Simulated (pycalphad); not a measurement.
**Phase fractions of Mg-0.12Cu-0.85Cr-0.42Al (at.%)**

Source of the numbers: pycalphad with the COST 507 light-alloy database (1999); pressure 1 atm. No gas phase is included, though pure Mg would boil below 1377 °C. These are 1990s assessments: newer ones move some temperatures and phases. The system is extrapolated from its subsystems; higher-order compounds may be missing. Amounts are mole fractions of atoms. Diffusion is slow at the low end, where real alloys seldom reach equilibrium.

| T (°C) | LIQUID | BCC_A2 | HCP_A3 | LAVES_C15 | ALCR2 | CUMG2 |
|---|---|---|---|---|---|---|
| 1377 | 0.993 | 0.007 | - | - | - | - |
| 1327 | 0.992 | 0.008 | - | - | - | - |
| 1277 | 0.992 | 0.008 | - | - | - | - |
| 1227 | 0.992 | 0.008 | - | - | - | - |
| 1177 | 0.992 | 0.008 | - | - | - | - |
| 1127 | 0.991 | 0.009 | - | - | - | - |
| 1077 | 0.991 | 0.009 | - | - | - | - |
| 1027 | 0.991 | 0.009 | - | - | - | - |
| 977 | 0.991 | 0.009 | - | - | - | - |
| 927 | 0.991 | 0.009 | - | - | - | - |
| 877 | 0.991 | 0.009 | - | - | - | - |
| 827 | 0.991 | 0.009 | - | - | - | - |
| 777 | 0.991 | 0.009 | - | - | - | - |
| 727 | 0.990 | 0.010 | - | - | - | - |
| 677 | 0.990 | 0.010 | - | - | - | - |
| 627 | 0.049 | 0.010 | 0.940 | - | - | - |
| 577 | 0.012 | 0.011 | 0.977 | - | - | - |
| 527 | 0.007 | 0.011 | 0.983 | - | - | - |
| 477 | - | 0.011 | 0.987 | 0.002 | - | - |
| 427 | - | 0.009 | 0.987 | 0.002 | 0.002 | - |
| 377 | - | 0.007 | 0.986 | 0.002 | 0.005 | - |
| 327 | - | 0.005 | 0.986 | 0.003 | 0.007 | - |
| 277 | - | 0.004 | 0.985 | 0.003 | 0.008 | - |
| 227 | - | 0.001 | 0.984 | - | 0.012 | 0.004 |
| 177 | - | trace | 0.984 | - | 0.012 | 0.004 |
| 127 | - | trace | 0.984 | - | 0.012 | 0.004 |
| 77 | - | trace | 0.984 | - | 0.012 | 0.004 |

Database names, with the compositions (at.%) that they take in these runs: LAVES_C15: Cu 45 Mg 33 Al 21; ALCR2: Cr 67 Al 33; CUMG2: Mg 67 Cu 33. BCC_A2 is bcc; HCP_A3 is hcp.
